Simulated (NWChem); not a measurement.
C2H4F2Si; SMILES F[SiH](F)C=C

```xyz
9

Si    -0.0234     0.5078    -0.4005
F      1.4928     0.4879     0.1625
F     -0.8437     1.5830     0.4847
C     -0.7287    -1.1823    -0.1814
C     -0.0010    -2.1794     0.3369
H     -0.0007     1.0191    -1.7898
H     -1.7646    -1.3819    -0.4839
H      1.0366    -2.0260     0.6527
H     -0.4078    -3.1879     0.4708
```
Atoms are numbered in this order, from 1.

Computed with NWChem. Coordinates come from a PBE0/def2-SVP optimisation. Vertical excitations in the gas phase; the lowest state need not have the same character in each row.

```json
[
 {"level": "PBE/def2-SVP, TDA", "lowest excitation, singlet (eV)": "(withheld)", "oscillator strength of that lowest state": "0.010", "lowest state with f > 0.02, singlet (eV)": "(withheld)", "oscillator strength of that bright state": "(withheld)", "orbital gap (eV)": "(withheld)"},
 {"level": "B3LYP/def2-SVP, TDA", "lowest excitation, singlet (eV)": "6.66", "oscillator strength of that lowest state": "0.012", "lowest state with f > 0.02, singlet (eV)": "7.90", "oscillator strength of that bright state": "0.440", "orbital gap (eV)": "7.19"},
 {"level": "CAM-B3LYP/def2-SVP, TDA", "lowest excitation, singlet (eV)": "6.89", "oscillator strength of that lowest state": "0.011", "lowest state with f > 0.02, singlet (eV)": "8.03", "oscillator strength of that bright state": "0.553", "orbital gap (eV)": "10.21"},
 {"level": "LDA (Slater exchange, VWN5)/def2-SVP, TDA", "lowest excitation, singlet (eV)": "5.96", "oscillator strength of that lowest state": "0.011", "lowest state with f > 0.02, singlet (eV)": "7.20", "oscillator strength of that bright state": "0.031", "orbital gap (eV)": "5.41"}
]
```

Q: Complete the blanks.

A: 
- PBE/def2-SVP, TDA, lowest excitation, singlet (eV): 6.09
- PBE/def2-SVP, TDA, lowest state with f > 0.02, singlet (eV): 7.31
- PBE/def2-SVP, TDA, oscillator strength of that bright state: 0.037
- PBE/def2-SVP, TDA, orbital gap (eV): 5.46
